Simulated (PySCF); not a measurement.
Gas-phase reaction: 2 CuH + F2 → 2 CuF + 2 H

Energies from PySCF, thermal terms from the rigid-rotor harmonic-oscillator model, ideal gas at 1 bar. † marks an energy on the PBE0/def2-TZVP geometry and frequencies; other levels use their own. 6-31G* has spherical d functions here. Open shells (unrestricted): H (multiplicity 2); the rest are closed-shell singlets. Cu: all electrons, no relativistic terms.

BLYP/def2-TZVP† gives ΔH°(298 K) = -73 kJ.

Question: What do HF/6-31G*, HF/def2-TZVP†, M06-2X/def2-TZVP† give?

Answer: HF/6-31G*: -382 kJ; HF/def2-TZVP†: -328 kJ; M06-2X/def2-TZVP†: -178 kJ. For scale, ΔH°(298 K) is -73 kJ at this level, -124 kJ at ωB97M-V/def2-TZVP†, and runs from -382 to 150 kJ over the 20 levels computed.
